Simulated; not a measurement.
## Worked sum: energy of one form of HfC over another

Subject: the energy of one form of HfC over another. The value is E(A) − E(B), in meV per atom.

A: HfC (P-6m2), 2 atoms in the cell; this is a structure built by hand that this text hasn't matched to a measured one.
```
CELL_PARAMETERS angstrom
      0.00000     0.00000     2.91320
      3.23636     0.00000     0.00000
     -1.61818     2.80277     0.00000
ATOMIC_POSITIONS crystal
  Hf 0.00000 0.00000 0.00000
  C  0.50000 0.33333 0.66667
```

B: HfC (rock salt, Fm-3m), 2 atoms in the cell. Conventional cell: a = b = c = 4.6517 Å, α = β = γ = 90.00°.

The program with PAW potentials; structures come from PBE relaxations, nuclei static, no net charge. The program runs with its PAW set soft_1. Other levels take these structures. The lattices are those relaxed with PBE, so at other levels the solids can be strained, which adds to the spread. A dispersion term (D3(BJ), or D4 for r2SCAN) was computed beside these levels and is taken off wherever the name lacks it. The runs are scalar-relativistic, without spin-orbit coupling. No phonons were computed, so the higher form may be unstable once its symmetry is let go.

Total energies of the cells in eV, at zero smearing width. They compare only within one column; the weights balance every element.

| cell | atoms | weight | PBE | RPBE |
|---|---|---|---|---|
| A: HfC (P-6m2) | 2 | +1 | -15973.45762 | -15987.15393 |
| B: HfC (rock salt) | 2 | −1 | -15974.98626 | -15988.66448 |

PBE: (-15973.45762) − (-15974.98626) = 1.529 eV; dividing by 2 atoms gives 764 meV/atom.

RPBE: (-15987.15393) − (-15988.66448) = 1.511 eV; dividing by 2 atoms gives 755 meV/atom.

What follows from the PBE value: Against the thermal energy at 300 K, k_BT = 25.9 meV, the difference of 764.3 meV per atom is 30 k_BT. To turn the order at 1000 K, where k_BT = 86.2 meV, the higher one would need 8.9 k_B per atom more entropy.
